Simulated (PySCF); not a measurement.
Gas-phase reaction: 2 SiO(OH)2 + 2 H2O2 → 2 Si(OH)4 + O2

Computed with PySCF and rigid-rotor harmonic-oscillator thermochemistry at 1 bar. S°(298 K) at PBE0/def2-TZVP differs from the NASA 1993 table for H2O2 (-8 J/mol/K); whether the harmonic model or the table's entry is off was not settled. † marks an energy on the PBE0/def2-TZVP geometry and frequencies. CCSD(T) freezes the core. Open shells (unrestricted): O2 (multiplicity 3); the rest are closed-shell singlets. No R ln 2 is added for the mirror-image form of H2O2. SiO(OH)2: computed as isolated molecules; such fragments, hydroxides, amides, oligomers or adducts are transient or little studied in the gas. CCSD(T) isn't extrapolated to the basis-set limit; its ΔH°(298 K) is -806.2 kJ in def2-SVP and -800.8 kJ in def2-TZVPP. The harmonic model lacks anharmonicity and excited electronic states, which grow with temperature; levels with a mode under 35 cm⁻¹ are left out. Internal rotation in SiO(OH)2, H2O2, Si(OH)4 is treated as a harmonic vibration of one conformer, which makes the entropy rough.

ΔH° and ΔS° at 298 K: BLYP/def2-TZVP† -706 kJ, -173 J/K; CCSD(T)/def2-TZVPP† -801 kJ, -173 J/K; HF/def2-TZVP† -957 kJ, -173 J/K; M06-2X/def2-TZVP† -839 kJ, -173 J/K.

With the heat capacities included, give log10 K (1 bar) at 600, 800, 1600, 1800, 2000 K from BLYP/def2-TZVP†, CCSD(T)/def2-TZVPP†, HF/def2-TZVP†, M06-2X/def2-TZVP†.


```json
[
 {"T (K)": "600", "BLYP/def2-TZVP†": "52.7", "CCSD(T)/def2-TZVPP†": "60.9", "HF/def2-TZVP†": "74.5", "M06-2X/def2-TZVP†": "64.2"},
 {"T (K)": "800", "BLYP/def2-TZVP†": "37.6", "CCSD(T)/def2-TZVPP†": "43.7", "HF/def2-TZVP†": "53.9", "M06-2X/def2-TZVP†": "46.2"},
 {"T (K)": "1600", "BLYP/def2-TZVP†": "15.2", "CCSD(T)/def2-TZVPP†": "18.3", "HF/def2-TZVP†": "23.4", "M06-2X/def2-TZVP†": "19.5"},
 {"T (K)": "1800", "BLYP/def2-TZVP†": "12.8", "CCSD(T)/def2-TZVPP†": "15.5", "HF/def2-TZVP†": "20.1", "M06-2X/def2-TZVP†": "16.6"},
 {"T (K)": "2000", "BLYP/def2-TZVP†": "10.9", "CCSD(T)/def2-TZVPP†": "13.3", "HF/def2-TZVP†": "17.4", "M06-2X/def2-TZVP†": "14.3"}
]
```
